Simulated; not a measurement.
An unreduced description of a crystal follows.

```xyz
2
Lattice="0.7031 -3.4879 -1.4940 3.1473 -1.9593 1.0714 -1.0477 0.3394 3.6985" Properties=species:S:1:pos:R:3 pbc="T T T"
In     0.8822    -3.3595     2.7679
P      2.9797    -4.5088     1.4543
```

### Question
Reduce this cell to its standard setting and name the space group.

### Answer
Cubic, point group m-3m, Pearson symbol cF8, rock salt structure; the primitive cell holds 2 atoms. Sites, in one of the equivalent choices of origin:

Space group Fm-3m (No. 225); a = b = c = 5.4575 Å, α = β = γ = 90.00°

| atom | site | symmetry | x | y | z |
|---|---|---|---|---|---|
| In | 4a | m-3m | 0.0000 | 0.0000 | 0.0000 |
| P | 4b | m-3m | 0.5000 | 0.5000 | 0.5000 |

The structure was relaxed: PBEsol, not spin-polarised, no dispersion term. These elements were put into this structure type; it need not be a real phase. By spglib and pymatgen, symprec 0.01 Å.
